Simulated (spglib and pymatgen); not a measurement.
## Sr(ZnSn)₂: one structure

Space group P2₁/m (No. 11); a = 4.643 Å, b = 4.618 Å, c = 11.331 Å, α = γ = 90.00°, β = 90.76°

```
atom  site  symmetry       x       y       z
----  ----  --------  ------  ------  ------
Sr      2e         m  0.7384  0.2500  0.2426
Zn      2e         m  0.2540  0.7500  0.3611
Zn      2e         m  0.7189  0.7500  0.0003
Sn      2e         m  0.2182  0.7500  0.1297
Sn      2e         m  0.2452  0.2500  0.5003
```

Task: List the spots of the zero-order Laue zone for the beam along [011].

Result: one of each Friedel pair, out to 0.94 1/Å (kinematic intensities, thin crystal, no double diffraction; above 0.5 % of the strongest):

```tsv
hkl	g (1/Å)	d (Å)	I (%)
0 1 -1	0.234	4.276	0.9
1 1 -1	0.317	3.153	3.5
1 -1 1	0.319	3.137	9.7
200	0.431	2.321	100
0 2 -2	0.468	2.138	2.3
2 1 -1	0.489	2.044	4.4
1 -2 2	0.516	1.938	0.6
2 -2 2	0.637	1.569	3.6
3 -1 1	0.688	1.453	4.2
0 3 -3	0.702	1.425	8.1
2 3 -3	0.821	1.217	5.2
2 -3 3	0.825	1.212	5.3
400	0.862	1.161	21
4 1 -1	0.892	1.122	2.9
4 -1 1	0.894	1.119	1.1
0 4 -4	0.935	1.069	0.9
```

The structure is the DFT-relaxed one (GGA, GGA+U or r2SCAN) of Materials Project entry mp-1080049. By spglib and pymatgen, symprec 0.01 Å.
